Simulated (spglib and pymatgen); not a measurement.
Space group P4/mbm (No. 127); a = b = 7.1573 Å, c = 4.2047 Å, α = β = γ = 90.00°

```json
[
 {"atom": "Dy", "site": "4h", "symmetry": "m.2m", "x": "0.3217", "y": "0.1783", "z": "0.5000"},
 {"atom": "Mg", "site": "2a", "symmetry": "4/m..", "x": "0.0000", "y": "0.0000", "z": "0.0000"},
 {"atom": "Si", "site": "4g", "symmetry": "m.2m", "x": "0.1175", "y": "0.3825", "z": "0.0000"}
]
```

### Question
How many optical modes are there at Γ, of which symmetry, and which show in IR and Raman spectra?

### Answer
Point group 4/mmm, 10 atoms in the primitive cell, 30 modes. Γ = 2A1g + 2A2g + 2B1g + 2B2g + 2Eg + A1u + 3A2u + 2B1u + 6Eu. Acoustic: A2u + Eu. IR active: 2A2u + 5Eu. Raman active: 2A1g + 2B1g + 2B2g + 2Eg. Silent: 2A2g + A1u + 2B1u. (Labels as in phonopy's character tables, standard setting.)

Coordinates from mp-570561 of the Materials Project (computed, not measured). Analysis: spglib and pymatgen, 0.01 Å.
